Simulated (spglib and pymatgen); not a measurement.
Simulated powder pattern, Cu Kα1, λ = 1.54056 Å (kinematic, ideal powder, no thermal factors, no anomalous dispersion; the 14 strongest lines at most, above 1 %, up to 2θ = 90°):

| 2θ (°) | I/Imax (%) |
|---|---|
| 16.70 | 9.8 |
| 33.11 | 59 |
| 33.77 | 8.9 |
| 34.62 | 100 |
| 43.10 | 57 |
| 45.87 | 20 |
| 48.02 | 18 |
| 55.40 | 27 |
| 55.85 | 7.9 |
| 60.96 | 21 |
| 62.59 | 18 |
| 66.48 | 13 |
| 73.55 | 21 |
| 86.84 | 15 |

### Question
Which structure gives this pattern?
A. LaGe2Rh, Cmcm (No. 63), a = 4.4059 Å, b = 17.2779 Å, c = 4.3488 Å, α = β = γ = 90.00°
B. La(Ge2Rh3)2, P-6m2 (No. 187), a = b = 7.1778 Å, c = 3.8872 Å, α = β = 90.00°, γ = 120.00°
C. La(GeRh)2, I4/mmm (No. 139), a = b = 4.1943 Å, c = 10.6072 Å, α = β = γ = 90.00°
D. LaGe3Rh, I4mm (No. 107), a = b = 4.4322 Å, c = 10.1013 Å, α = β = γ = 90.00°

### Answer
C, La(GeRh)2, I4/mmm (No. 139), a = b = 4.1943 Å, c = 10.6072 Å, α = β = γ = 90.00°

Other candidates: La(Ge2Rh3)2, DFT-relaxed, Materials Project mp-1095552; LaGe3Rh, DFT-relaxed, Materials Project mp-13123; LaGe2Rh, DFT-relaxed, Materials Project mp-1079894.

Coordinates from mp-4562 of the Materials Project (computed, not measured). Worked out with spglib and pymatgen to 0.01 Å.
